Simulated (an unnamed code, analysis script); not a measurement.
Entries from a set of simulations; values are calculated unless marked as measured.

```
! title: Magnetovolume effects in Pd (Palladium)
! method: PBE, PAW set soft_1; collinear runs of a cell scaled along its periodic directions, from three starts (and 3 further levels or steps)
! program: the unnamed code and analysis script 1
! settings of one run: cutoff 420 eV, 18×18×18 k-mesh, Fermi-Dirac occupations, smearing width 0.05 eV, starting moments 0.6 μB
! notes: The program’s warnings: seeded moment not kept and stress SCF threshold loose. Both magnetic starts, which share one pattern of signs, end on one state at every size; other orders were not tried. The cell’s shape and the atoms were not relaxed.
! lowest run: factor 1.03, initial moments
! largest moment, initial start: 0 μB at 0.82 to 0.362 μB at 1.2
! gain by magnetism: 0.0 to 2.7 meV/atom
CELL_PARAMETERS angstrom
0.00000 1.94650 1.94650
1.94650 0.00000 1.94650
1.94650 1.94650 0.00000
ATOMIC_POSITIONS crystal
Pd 0.00000 0.00000 0.00000
```

Measured cost of this study's runs, whether or not they are used above (unnamed code, Pd, 1 atom, cutoff 420 eV), on shared hosts:

| run | level | k-mesh | hardware | runs | wall time |
| --- | --- | --- | --- | --- | --- |
| SCF | PBE, spin-polarised | 14×14×14 | 2 threads of Arm Neoverse V1 | 1 | 2.8 s |
| SCF, from a saved state | PBE, spin-polarised | 17×17×17 | 2 threads of Arm Neoverse V1 | 1 | 2.5 s |
| SCF | PBE, spin-polarised | 18×18×18 | 1 thread of Arm Neoverse V1 | 18 | 8.1 to 15 s each |
| SCF | PBE | 18×18×18 | 1 thread of Arm Neoverse V1 | 9 | 2.4 to 5.5 s each |

Each time is that of one step. Some steps read the files of earlier runs, which need not all be listed here.

[Logs and program files are shortened in this print: banners, set-up blocks, solver, clock and traceback lines can be left out without a mark of their own.]

[Logs are printed without paths, hosts, clocks, repeated set-up lines and the standing remarks that a program may print on its own settings, such as how far it seeks lower states.]

[Hosts, paths, dates, database ids (printed as entryN), source tags and the programs' standing remarks are cut or masked in the printed files.]
